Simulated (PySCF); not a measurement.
B(AsH2)(OH)(OMe) (CH₆AsBO₂), SMILES COB(O)[AsH2]. Coordinates come from a r2SCAN-D4/def2-SVP optimisation. The structure was generated by enumeration, and PubChem lists no compound with its InChIKey, so it may never have been made. Other conformers were not sampled.

Question: Give the equilibrium geometry at r2SCAN-D4/def2-SVP (PySCF confirms it by a frequency run) as Cartesian coordinates in Å. (The exact figures need the calculation; the answer reports its results.)

Answer: One answer among several that fit: 
```xyz
11

B     -0.2106     0.4026    -0.4703
As     0.3780    -0.4661     1.3030
H     -0.5472    -1.6591     1.1318
H     -0.6347     0.2951     2.1538
O     -0.5959     1.7060    -0.6003
H     -0.6588     2.1736     0.2400
O     -0.1082    -0.3697    -1.5765
C     -0.4121     0.1632    -2.8585
H     -0.2456    -0.6304    -3.5999
H     -1.4616     0.4955    -2.9122
H      0.2343     1.0237    -3.0955
```
Charge 0, spin multiplicity 1.
